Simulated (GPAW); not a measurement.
# S/Ni(111): work function by functional and basis

How far do functional and basis move the work function of S/Ni(111)?

Method: GPAW, PAW setups; slab in vacuum, relaxation, in the first sound run; inputs show where later runs differ, in GPAW 26.7.0.

### Step 1. The starting structure

The cell holds 5 atoms: 4 Ni and 1 S. Its edges and angles: a = 2.489 Å, b = 2.489 Å, c = 26.025 Å, α = 90.0°, β = 90.0°, γ = 60.0°. Vacuum lies along c.

### Step 2. Relaxation

Forces are removed first; all later runs use this geometry. The lowest 2 atoms are held at bulk positions and keep their forces.

run.py reads:

```python
import json
import numpy as np
from ase import Atoms
from ase.constraints import FixAtoms
from ase.optimize import BFGS
from gpaw import GPAW, PW

slab = Atoms(
    ['Ni', 'Ni', 'Ni', 'Ni', 'S'],
    positions=[
        [0.00000, 0.00000, 9.00000],
        [1.24451, 0.71852, 11.03227],
        [2.48902, 1.43703, 13.06455],
        [0.00000, 0.00000, 15.09682],
        [2.48902, 1.43703, 17.02466]],
    cell=[[2.48902, 0.0, 0.0], [1.24451, 2.15555, 0.0], [0.0, 0.0, 26.02466]],
    pbc=[True, True, False],
    magmoms=[0.7, 0.7, 0.7, 0.7, 0.0])

slab.calc = GPAW(mode=PW(400), xc='PBE', kpts={'size': (14, 14, 1), 'gamma': True},
                 occupations={'name': 'fermi-dirac', 'width': 0.1}, nbands='160%',
                 convergence={'density': 1e-05}, maxiter=200,
                 poissonsolver={'dipolelayer': 'xy'},
                 symmetry={'tolerance': 1e-3, 'extra_ids': [1, 1, 0, 0, 0]}, txt='slab.txt')
result = {}
slab.set_constraint(FixAtoms([0, 1]))
path = []
opt = BFGS(slab, maxstep=0.2)
opt.attach(lambda: path.append((slab.get_potential_energy(), slab.positions.tolist(), slab.get_forces().tolist())))
result['relaxed'] = bool(opt.run(fmax=0.03, steps=40))
result['path'] = path
energy = slab.get_potential_energy()
fermi = slab.calc.get_fermi_level()
v = slab.calc.get_electrostatic_potential().mean((0, 1)) - fermi
n = slab.calc.get_pseudo_density().mean((0, 1))
L = slab.cell[2, 2]
z = np.arange(len(v)) * L / len(v)
low, high = slab.positions[:, 2].min(), slab.positions[:, 2].max()
below, above = np.interp([low - 6.8, high + 6.8], z, v)
slopes = [np.interp(x, z, np.gradient(v, z)) for x in (low - 6.8, high + 6.8)]
eps = np.array([[slab.calc.get_eigenvalues(k, s) for k in range(len(slab.calc.get_ibz_k_points()))]
                for s in range(slab.calc.get_number_of_spins())]) - fermi
top, bottom = eps[eps < 0].max(), eps[eps > 0].min()
dipole = slab.get_dipole_moment()[2]
print(f'energy {energy:.4f} eV, Fermi level {fermi:.4f} eV, dipole {dipole:.5f} e A')
print(f'potential 6.8 A off the faces, from the Fermi level: lower {below:.4f} eV, upper {above:.4f} eV')
print(f'slope of the potential there: lower {slopes[0]:.5f}, upper {slopes[1]:.5f} eV/A')
print(f'nearest levels on the mesh: {top:.4f} and {bottom:.4f} eV')
print('magnetic moment', round(slab.get_magnetic_moment(), 3))
result.update(energy=energy, fermi=fermi, dipole=dipole, below=below, above=above, slopes=slopes, edges=[top, bottom],
              z=z.tolist(), v=v.tolist(), n=n.tolist(), positions=slab.positions.tolist(),
              forces=slab.get_forces(apply_constraint=False).tolist(), moments=slab.get_magnetic_moments().tolist())
json.dump(result, open('result.json', 'w'))
```

The run is started by

```console
> OMP_NUM_THREADS=1 OPENBLAS_NUM_THREADS=1 python run.py
```

The program printed:

```text
Step          Energy          fmax
BFGS:    0      -31.563571        0.665008
BFGS:    1      -31.572357        0.568240
BFGS:    2      -31.594635        0.211115
BFGS:    3      -31.595455        0.148001
BFGS:    4      -31.595990        0.102597
BFGS:    5      -31.596811        0.031602
BFGS:    6      -31.596872        0.009991
energy -31.4804 eV, Fermi level 1.0764 eV, dipole 0.03023 e A
potential 6.8 A off the faces, from the Fermi level: lower 5.1087 eV, upper 4.1007 eV
slope of the potential there: lower -0.00003, upper 0.00007 eV/A
nearest levels on the mesh: -0.0051 and 0.0101 eV
magnetic moment 2.152
```

The job ended after 68 min (1 thread of Arm Neoverse N1, shared host; peak memory 0.31 GiB).

The steps of the relaxation:

```
step  energy less that of the first step (eV)  largest force (eV/Å)
   1                                   0.0000                0.6650
   2                                  -0.0091                0.5682
   3                                  -0.0339                0.2111
   4                                  -0.0344                0.1480
   5                                  -0.0349                0.1026
   6                                  -0.0358                0.0316
   7                                  -0.0359                0.0100
```

The atoms that moved most (Å):

```
atom     dx     dy      dz  length
 Ni4  0.000  0.000   0.063   0.063
  S5  0.000  0.000  -0.047   0.047
```

The relaxed structure:

```cif
data_structure
_symmetry_space_group_name_H-M 'P 1'
_symmetry_Int_Tables_number 1
_cell_length_a 2.4890
_cell_length_b 2.4890
_cell_length_c 26.0247
_cell_angle_alpha 90.000
_cell_angle_beta 90.000
_cell_angle_gamma 60.000
_cell_volume 139.63
loop_
_atom_site_label
_atom_site_type_symbol
_atom_site_fract_x
_atom_site_fract_y
_atom_site_fract_z
_atom_site_occupancy
Ni1 Ni 0.00000 0.00000 0.34583 1
Ni2 Ni 0.33333 0.33333 0.42392 1
Ni3 Ni 0.66667 0.66666 0.50198 1
Ni4 Ni 0.00000 0.00000 0.58250 1
S5 S 0.66667 0.66666 0.65237 1
```

Numbers from this step:

- dipole along the normal: 0.03023 e·Å
- levels nearest the Fermi level on the mesh: -0.005119, 0.01014 eV from the Fermi level
- upper work function: 4.101 eV
- lower work function: 5.109 eV
- site moments: 0.7367, 0.7315, 0.6406, 0.1446, 0.01119 μB
- sum of the site moments: 2.265 μB

The electrostatic potential energy of an electron (without an applied field's), less the Fermi level, planar mean oscillates, so the rows of the table below give means over windows of 2.08 Å about each position, cut where the curve ends. Its maxima inside the range that stand out by 2 % of the span (Å: eV): 10.0: -0.318, 12.1: -0.365, 14.2: 0.0293, 16.0: -3.93. Its minima: 9.0: -18.7, 11.0: -19.0, 13.0: -18.7, 15.2: -19.2, 17.0: -34.7.

The electrostatic potential energy of an electron (without an applied field's), less the Fermi level, planar mean by z; means over each step:

```
z (Å)  electrostatic potential energy of an electron (without an applied field's), less the Fermi level, planar mean (eV)
 1.04                                                                                                                5.06
 3.12                                                                                                                5.11
 5.20                                                                                                                5.10
 7.28                                                                                                                3.62
 9.36                                                                                                               -8.31
11.44                                                                                                               -8.48
13.52                                                                                                               -8.19
15.60                                                                                                               -11.2
17.68                                                                                                               -10.5
19.76                                                                                                                4.06
21.84                                                                                                                4.10
23.92                                                                                                                4.10
```

Table of pseudo valence density, planar mean by z:

z (Å), pseudo valence density, planar mean (e/Å³) and a bar:
```
      5.5       0.00 
      6.0       0.00 
      6.5       0.00 
      7.0       0.01 
      7.5       0.04 
      8.0       0.14 #
      8.5       0.95 ########
      9.0       3.66 ##############################
      9.5       1.03 ########
     10.0       0.30 ##
     10.5       0.90 #######
     11.0       3.69 ##############################
     11.5       1.15 #########
     12.0       0.31 ###
     12.5       0.72 ######
     13.0       3.50 ############################
     13.5       1.28 ##########
     14.0       0.29 ##
     14.5       0.53 ####
     15.0       3.23 ##########################
     15.5       1.95 ################
     16.0       0.46 ####
     16.5       0.63 #####
     17.0       0.61 #####
     17.5       0.57 #####
     18.0       0.18 #
     18.5       0.04 
     19.0       0.01 
     19.5       0.00 
     20.0       0.00
```

Site moment by atom:

```
atom  site moment (μB)
 Ni1             0.737
 Ni2             0.731
 Ni3             0.641
 Ni4             0.145
  S5             0.011
```

The relaxation lowered the energy of the cell by 0.0359 eV (energies extrapolated to zero smearing; the optimiser's log prints free energies). The largest force left on a free atom is 0.0100 eV/Å.

### Step 3. Plane waves, PBE

The work function is the vacuum plateau of the electrostatic potential less the Fermi level; a dipole layer lets the two faces have plateaus of their own.

This step: GPAW, PAW setups; slab in vacuum (GPAW 26.7.0).

run.py, as its differences from that of step 2:

```diff
@@ -3,4 +3,2 @@
 from ase import Atoms
-from ase.constraints import FixAtoms
-from ase.optimize import BFGS
 from gpaw import GPAW, PW
@@ -12,5 +10,5 @@
         [1.24451, 0.71852, 11.03227],
-        [2.48902, 1.43703, 13.06455],
-        [0.00000, 0.00000, 15.09682],
-        [2.48902, 1.43703, 17.02466]],
+        [2.48902, 1.43703, 13.06392],
+        [0.00000, 0.00000, 15.15935],
+        [2.48902, 1.43703, 16.97759]],
     cell=[[2.48902, 0.0, 0.0], [1.24451, 2.15555, 0.0], [0.0, 0.0, 26.02466]],
@@ -23,10 +21,4 @@
                  poissonsolver={'dipolelayer': 'xy'},
-                 symmetry={'tolerance': 1e-3, 'extra_ids': [1, 1, 0, 0, 0]}, txt='slab.txt')
+                 symmetry={'tolerance': 1e-3}, txt='slab.txt')
 result = {}
-slab.set_constraint(FixAtoms([0, 1]))
-path = []
-opt = BFGS(slab, maxstep=0.2)
-opt.attach(lambda: path.append((slab.get_potential_energy(), slab.positions.tolist(), slab.get_forces().tolist())))
-result['relaxed'] = bool(opt.run(fmax=0.03, steps=40))
-result['path'] = path
 energy = slab.get_potential_energy()
```

The program printed:

```text
energy -31.4804 eV, Fermi level 1.0764 eV, dipole 0.03021 e A
potential 6.8 A off the faces, from the Fermi level: lower 5.1086 eV, upper 4.1008 eV
slope of the potential there: lower -0.00002, upper 0.00006 eV/A
nearest levels on the mesh: -0.0051 and 0.0102 eV
magnetic moment 2.152
```

Run time: 14 min. Hardware: 1 thread; peak memory 0.3 GiB.

This step gave:

```
dipole along the normal                    : 0.03021 e·Å
levels nearest the Fermi level on the mesh : -0.005119, 0.01015 eV from the Fermi level
site moments                               : 0.7366, 0.7315, 0.6406, 0.1446, 0.01119 μB
sum of the site moments                    : 2.264 μB
```

The electrostatic potential energy of an electron (without an applied field's), less the Fermi level, planar mean by z:

z (Å), electrostatic potential energy of an electron (without an applied field's), less the Fermi level, planar mean (eV) and a bar from the least value:
```
      0.0        4.6 ##############################
      0.5        5.1 ##############################
      1.0        5.1 ##############################
      1.5        5.1 ##############################
      2.0        5.1 ##############################
      2.5        5.1 ##############################
      3.0        5.1 ##############################
      3.5        5.1 ##############################
      4.0        5.1 ##############################
      4.5        5.1 ##############################
      5.0        5.1 ##############################
      5.5        5.1 ##############################
      6.0        5.1 ##############################
      6.5        5.0 ##############################
      7.0        4.9 ##############################
      7.5        4.2 #############################
      8.0        1.6 ###########################
      8.5       -7.5 ####################
      9.0      -18.6 ############
      9.5       -7.6 ####################
     10.0       -0.3 ##########################
     10.5       -6.9 #####################
     11.0      -18.8 ############
     11.5       -8.7 ###################
     12.0       -0.5 ##########################
     12.5       -5.9 ######################
     13.0      -18.5 ############
     13.5       -9.5 ###################
     14.0       -0.3 ##########################
     14.5       -3.9 #######################
     15.0      -17.4 #############
     15.5      -13.3 ################
     16.0       -4.1 #######################
     16.5      -13.7 ################
     17.0      -34.2 
     17.5      -10.5 ##################
     18.0        1.1 ###########################
     18.5        3.5 #############################
     19.0        4.0 #############################
     19.5        4.1 #############################
     20.0        4.1 #############################
     20.5        4.1 #############################
     21.0        4.1 #############################
     21.5        4.1 #############################
     22.0        4.1 #############################
     22.5        4.1 #############################
     23.0        4.1 #############################
     23.5        4.1 #############################
     24.0        4.1 #############################
     24.5        4.1 #############################
     25.0        4.1 #############################
     25.5        4.1 #############################
```

The pseudo valence density, planar mean oscillates, so the rows of the table below give means over windows of 2.08 Å about each position, cut where the curve ends. Its maxima inside the range that stand out by 2 % of the span (Å: e/Å³): 9.0: 3.78, 11.0: 3.85, 13.1: 3.78, 15.2: 3.83, 16.7: 0.683. Its minima: 10.0: 0.295, 12.1: 0.295, 14.2: 0.272, 16.0: 0.445.

Pseudo valence density, planar mean against z; means over each step:

z (Å), pseudo valence density, planar mean (e/Å³) and a bar:
```
     5.20       0.00 
     7.28       0.06 #
     9.36       1.44 #############################
    11.44       1.45 #############################
    13.52       1.43 ############################
    15.60       1.51 ##############################
    17.68       0.37 #######
    19.76       0.00 
    21.84       0.00
```

Force by atom:

```
atom  x (eV/Å)  y (eV/Å)  z (eV/Å)    size
 Ni1    0.0000    0.0000    0.0807  0.0807
 Ni2    0.0000    0.0000   -0.0870  0.0870
 Ni3    0.0000    0.0000   -0.0024  0.0024
 Ni4    0.0000    0.0000    0.0102  0.0102
  S5    0.0000    0.0000   -0.0014  0.0014
```

The potential is flat to 5.7e-5 eV/Å where it is read, so the vacuum is wide enough.

### Step 4. OptPBE vdW: xc = "optPBE-vdW"

The same geometry under optPBE-vdW, to see how far the functional moves the levels against the vacuum (the van der Waals functionals take revPBE setups).

run.py, as its differences from that of step 3:

```diff
@@ -17,3 +17,3 @@
 
-slab.calc = GPAW(mode=PW(400), xc='PBE', kpts={'size': (14, 14, 1), 'gamma': True},
+slab.calc = GPAW(mode=PW(400), xc='optPBE-vdW', kpts={'size': (14, 14, 1), 'gamma': True},
                  occupations={'name': 'fermi-dirac', 'width': 0.1}, nbands='160%',
```

The program printed:

```text
energy -77.5669 eV, Fermi level 0.9486 eV, dipole 0.02743 e A
potential 6.8 A off the faces, from the Fermi level: lower 5.2528 eV, upper 4.3388 eV
slope of the potential there: lower -0.00003, upper 0.00007 eV/A
nearest levels on the mesh: -0.0056 and 0.0030 eV
magnetic moment 2.019
```

It took 15 min on 1 thread; peak memory 0.4 GiB.

Numbers from this step:

| Item | Value |
| --- | --- |
| dipole along the normal | 0.02743 e·Å |
| levels nearest the Fermi level on the mesh | -0.005583, 0.003043 eV from the Fermi level |
| upper work function | 4.339 eV |
| lower work function | 5.253 eV |
| site moments | 0.6985, 0.6869, 0.5943, 0.1255, 0.01163 μB |
| sum of the site moments | 2.117 μB |

Table of electrostatic potential energy of an electron (without an applied field's), less the Fermi level, planar mean by z:

z (Å), electrostatic potential energy of an electron (without an applied field's), less the Fermi level, planar mean (eV) and a bar from the least value:
```
      0.0        4.8 ##############################
      0.5        5.3 ##############################
      1.0        5.3 ##############################
      1.5        5.3 ##############################
      2.0        5.3 ##############################
      2.5        5.3 ##############################
      3.0        5.3 ##############################
      3.5        5.3 ##############################
      4.0        5.3 ##############################
      4.5        5.3 ##############################
      5.0        5.3 ##############################
      5.5        5.2 ##############################
      6.0        5.2 ##############################
      6.5        5.2 ##############################
      7.0        4.9 ##############################
      7.5        4.2 #############################
      8.0        1.6 ###########################
      8.5       -7.4 ####################
      9.0      -18.5 ############
      9.5       -7.5 ####################
     10.0       -0.4 ##########################
     10.5       -6.8 #####################
     11.0      -18.6 ############
     11.5       -8.6 ###################
     12.0       -0.6 ##########################
     12.5       -5.9 #####################
     13.0      -18.4 ############
     13.5       -9.4 ###################
     14.0       -0.3 ##########################
     14.5       -3.9 #######################
     15.0      -17.3 #############
     15.5      -13.2 ################
     16.0       -4.1 #######################
     16.5      -13.7 ################
     17.0      -34.1 
     17.5      -10.4 ##################
     18.0        1.2 ###########################
     18.5        3.7 #############################
     19.0        4.2 #############################
     19.5        4.3 #############################
     20.0        4.3 #############################
     20.5        4.3 #############################
     21.0        4.3 #############################
     21.5        4.3 #############################
     22.0        4.3 #############################
     22.5        4.3 #############################
     23.0        4.3 #############################
     23.5        4.3 #############################
     24.0        4.3 #############################
     24.5        4.3 #############################
     25.0        4.3 #############################
     25.5        4.3 #############################
```

The pseudo valence density, planar mean oscillates, so the rows of the table below give means over windows of 2.08 Å about each position, cut where the curve ends. Its maxima inside the range that stand out by 2 % of the span (Å: e/Å³): 9.0: 3.79, 11.0: 3.85, 13.1: 3.78, 15.2: 3.84, 16.7: 0.685. Its minima: 10.0: 0.289, 12.1: 0.289, 14.2: 0.267, 16.0: 0.441.

The pseudo valence density, planar mean by z; means over each step:

```
z (Å)  pseudo valence density, planar mean (e/Å³)
 5.20                                      3.2e-4
 7.28                                      0.0635
 9.36                                        1.44
11.44                                        1.45
13.52                                        1.43
15.60                                        1.51
17.68                                       0.372
19.76                                     0.00281
21.84                                      6.1e-6
```

Force by atom:

```
atom  x (eV/Å)  y (eV/Å)  z (eV/Å)   size
 Ni1     0.000     0.000    -0.259  0.259
 Ni2     0.000     0.000    -0.078  0.078
 Ni3     0.000     0.000     0.035  0.035
 Ni4     0.000     0.000    -0.105  0.105
  S5     0.000     0.000     0.407  0.407
```

The upper face's work function is 4.339 eV, against 4.101 eV in the first plane-wave PBE run at this geometry.

### Step 5. Self-consistent run: xc = "revPBE"

The same geometry under revPBE, to see how far the functional moves the levels against the vacuum.

run.py, as its differences from that of step 4:

```diff
@@ -17,3 +17,3 @@
 
-slab.calc = GPAW(mode=PW(400), xc='optPBE-vdW', kpts={'size': (14, 14, 1), 'gamma': True},
+slab.calc = GPAW(mode=PW(400), xc='revPBE', kpts={'size': (14, 14, 1), 'gamma': True},
                  occupations={'name': 'fermi-dirac', 'width': 0.1}, nbands='160%',
```

The program printed:

```text
energy -29.5515 eV, Fermi level 1.1908 eV, dipole 0.02877 e A
potential 6.8 A off the faces, from the Fermi level: lower 4.9589 eV, upper 3.9995 eV
slope of the potential there: lower -0.00002, upper 0.00005 eV/A
nearest levels on the mesh: -0.0003 and 0.0119 eV
magnetic moment 2.182
```

Run time: 12 min. Hardware: 1 thread; peak memory 0.3 GiB.

This step gave:

```yaml
dipole_along_the_normal: 0.02877 e·Å
levels_nearest_the_fermi_level_on_the_mesh: -2.55e-4, 0.01191 eV from the Fermi level
upper_work_function: 3.999 eV
lower_work_function: 4.959 eV
site_moments: 0.7448, 0.7396, 0.6517, 0.1533, 0.01161 μB
sum_of_the_site_moments: 2.301 μB
```

The upper face's work function is 3.999 eV, against 4.101 eV in the first plane-wave PBE run at this geometry.

[end of part 1 of 2]

[Logs are printed without paths, hosts, clocks, repeated set-up lines and the standing remarks that a program may print on its own settings, such as how far it seeks lower states.]

[Hosts, paths, dates, database ids (printed as entryN), source tags and the programs' standing remarks are cut or masked in the printed files.]
